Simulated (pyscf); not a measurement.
9 silicon, germanium or tin steps of one kind (four-centre exchange, closed-shell): barrier in kcal/mol, from the separated reactants or the lowest minimum found. Optimised with ωB97X-D3(BJ)/def2-SVP in PySCF. Functionals in def2-TZVP; the last column is ωB97M-D3(BJ)/def2-TZVP. Rows were drawn at random from the steps of this kind and element class whose saddle was verified and whose references are stable.

| step | PBE | r²SCAN | M06-2X | ωB97M-D3(BJ) |
|---|---|---|---|---|
| H₂Si=Se + HCl → Cl–SiH=Se + H₂ | 7.5 | 8.3 | 14.0 | 14.8 |
| Cl–Ge(Cl)(Cl)–SeH + HCl → H₂Se + Cl–Ge(Cl)(Cl)–Cl | 23.7 | 25.3 | 30.2 | 31.9 |
| H₃Si–S–GeH₃ + HBr → H₃Si–SH + H₃Ge–Br | 19.3 | 20.4 | 20.0 | 23.0 |
| H₃C–Si(CH₃)(CH₃)–CH₃ + HCl → H₃C–Si(CH₃)(CH₃)–Cl + CH₄ | 31.9 | 32.0 | 33.9 | 34.5 |
| H₃C–OH + HO–SiH₃ → H₃C–O–SiH₃ + H₂O | 18.5 | 19.5 | 21.4 | 21.7 |
| H₃Si–SiH(SiH₃)–GeH₃ + HCl → H₃Si–SiH(Cl)–GeH₃ + SiH₄ | 33.9 | 34.4 | 35.9 | 37.0 |
| SiH₄ + H₃Si–TeH → H₃Si–Te–SiH₃ + H₂ | 39.0 | 40.8 | 44.0 | 47.0 |
| H₃Si–O–SnH₃ + HBr -> HO–SiH₃ + Br–SnH₃ | -3.4 | -3.8 | -4.0 | -0.7 |
| H₃Si–SiH₂–Si(Cl)(Cl)–Cl + HCl → Cl–SiH(Cl)–Cl + H₃Si–SiH₂–Cl | 34.7 | 35.5 | 39.3 | 39.5 |

Differences from the last column (kcal/mol): PBE: mean -4.8, median -3.7, mean size 4.8, lower in 9 of 9; r²SCAN: mean -4.0, median -3.1, mean size 4.0, lower in 9 of 9; M06-2X: mean -1.6, median -1.1, mean size 1.6, lower in 9 of 9. PBE is closest for row 4 (2.6 kcal/mol apart) and farthest for row 2 (8.2 kcal/mol). PBE, r²SCAN and M06-2X carry no added dispersion term. The last column is a level with limits of its own. Each barrier is that of the saddle found. Elements up to Kr have no core potential and no relativistic terms here. Elements past Kr carry the def2 core potentials, without spin-orbit coupling.
